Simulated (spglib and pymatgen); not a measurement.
**YbCuPb in P6₃/mmc**

Space group P6₃/mmc (No. 194); a = b = 4.716 Å, c = 7.178 Å, α = β = 90.00°, γ = 120.00°

```json
[
 {"atom": "Yb", "site": "2a", "symmetry": "-3m.", "x": "0.0000", "y": "0.0000", "z": "0.0000"},
 {"atom": "Cu", "site": "2d", "symmetry": "-6m2", "x": "0.6667", "y": "0.3333", "z": "0.2500"},
 {"atom": "Pb", "site": "2c", "symmetry": "-6m2", "x": "0.3333", "y": "0.6667", "z": "0.2500"}
]
```

In the conventional cell, repeated periodically, the Yb atom at (0.0000, 0.0000, 0.0000) of the first cell is removed; no atom relaxes.

Give the symmetry of the changed crystal and its independent sites.

Trigonal, point group -3m (order 12, from 24), Pearson symbol hP5. (No energy is implied.) Sites in one of the equivalent settings:

Space group P-3m1 (No. 164); a = b = 4.716 Å, c = 7.178 Å, α = β = 90.00°, γ = 120.00°

```csv
atom,site,symmetry,x,y,z
Yb,1b,-3m.,0.0000,0.0000,0.5000
Cu,2d,3m.,0.6667,0.3333,0.2500
Pb,2d,3m.,0.3333,0.6667,0.2500
```

Coordinates from mp-1077377 of the Materials Project (computed, not measured). Worked out with spglib and pymatgen to 0.01 Å.
